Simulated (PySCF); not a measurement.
Gas-phase reaction: CH3C(CH3)2CH3 + CH3 ⇌ 3 C2H5

Energies from PySCF, thermal terms from the rigid-rotor harmonic-oscillator model, ideal gas at 1 bar. The comparison is the NASA 1993 polynomial table, which mixes measured and estimated data. † marks an energy on the PBE0/def2-TZVP geometry and frequencies. MP2 freezes the core. Open shells (unrestricted): CH3 (multiplicity 2), C2H5 (multiplicity 2); the rest are closed-shell singlets. MP2 isn't extrapolated to the basis-set limit. The table's entry may be an old estimate for CH3C(CH3)2CH3, C2H5 (not checked at source).

PBE/def2-TZVP† gives ΔH°(298 K) = 342.0 kJ.

Task: What does MP2/def2-TZVPP† give, and where does the table lie?

Result: MP2/def2-TZVPP†: 409.0 kJ. Table: 376.1 kJ.
